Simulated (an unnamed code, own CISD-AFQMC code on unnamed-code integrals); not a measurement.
H2Si, SMILES `[SiH2]` (excited triplet) (charge 0, multiplicity 3). This triplet is an excited state, 0.89 eV above the relaxed singlet at the level composite: frozen-core CCSD(T) with HF/cc-pV5Z and the correlation energy extrapolated as X^-3 from cc-pVQZ and cc-pV5Z, plus full CI minus CCSD(T) in cc-pVDZ // PBE0-D3(BJ)/def2-TZVP (unnamed code).

Cartesian coordinates (Å):
SMILES: [SiH2]
```xyz
3

Si    -0.0018     0.5047     0.0000
H     -1.2775    -0.2570     0.0000
H      1.2793    -0.2477     0.0000
```
Charge 0, spin multiplicity 3.

Frozen-core energies in cc-pVTZ from the unnamed code at a geometry from PBE0-D3(BJ)/def2-TZVP; the HF reference has <S^2> = 2.01 and the T1 diagnostic is 0.018.

```csv
level,energy (Ha),difference from CCSDT(Q) (mHa)
HF,-290.02367,116.02
MP2,-290.11360,26.10
CCSD,-290.13567,4.02
CCSD(T),-290.13882,0.87
CCSDT,-290.13962,0.07
"phaseless AFQMC, CISD trial (own CISD-AFQMC code on the unnamed code integrals; ±0.08 mHa)",-290.13963,0.06
CCSDT(Q),-290.13969,0.00
```
